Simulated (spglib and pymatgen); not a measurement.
```
GdB2Rh3
1.0
    5.39852     0.00000     0.00000
   -2.69926     4.67526     0.00000
    0.00000     0.00000     3.14106
Gd B Rh
1 2 3
Direct
  0.00000   0.00000   0.00000
  0.33333   0.66667   0.00000
  0.66667   0.33333   0.00000
  0.50000   0.00000   0.50000
  0.50000   0.50000   0.50000
  0.00000   0.50000   0.50000
```

**Question.** Compute the reciprocal basis b1, b2, b3 (a_i·b_j = 2π δ_ij).

**Answer.** rows in 1/Å:
```
1.1639  0.6720  0.0000
0.0000  1.3439  0.0000
0.0000  0.0000  2.0003
```

Zone volume 3.129 Å⁻³.

**Question.** How many irreducible k-points remain of a Γ-centred 6×6×8 mesh, with time reversal?

**Answer.** 35 of 288.

The structure is the DFT-relaxed one (GGA, GGA+U or r2SCAN) of Materials Project entry mp-22117. Analysis: spglib and pymatgen, 0.01 Å.
